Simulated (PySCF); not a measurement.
Gas-phase reaction: 4 CH3OCH3 = 4 CH3OH + C2H2 (acetylene) + C2H6

Method: PySCF energies plus ideal-gas RRHO corrections (1 bar). Table values come from the NASA 1993 polynomials. † marks an energy on the PBE0/def2-TZVP geometry and frequencies; other levels use their own. MP2 and CCSD(T) freeze the core. All species are closed-shell singlets. MP2 isn't extrapolated to the basis-set limit; its ΔH°(298 K) is 113.7 kJ in def2-SVP and 76.5 kJ in def2-TZVPP. CCSD(T) isn't extrapolated to the basis-set limit; its ΔH°(298 K) is 125.7 kJ in def2-SVP and 84.9 kJ in def2-TZVPP. The harmonic model lacks anharmonicity and excited electronic states, which grow with temperature; levels with a mode under 35 cm⁻¹ are left out. Internal rotation in CH3OCH3, CH3OH, C2H6 is treated as a harmonic vibration of one conformer, which makes the entropy rough.

```csv
level,"ΔH°(298 K), kJ",minus table,"ΔG°(1000 K), kJ"
table,77.0,-,-243.1
BLYP/def2-TZVP†,74.7,-2.3,-254.9
CCSD(T)/def2-TZVPP†,84.9,7.9,-244.7
HF/def2-TZVP†,86.5,9.5,-243.1
MP2/def2-SVP†,113.7,36.7,-215.9
MP2/def2-TZVPP†,76.5,-0.5,-253.1
PBE/def2-TZVP†,119.6,42.6,-210.0
PBE0/def2-TZVP,129.4,52.4,-200.1
r2SCAN/def2-TZVP†,128.9,51.9,-200.7
LDA/def2-TZVP†,206.7,129.7,-122.9
```
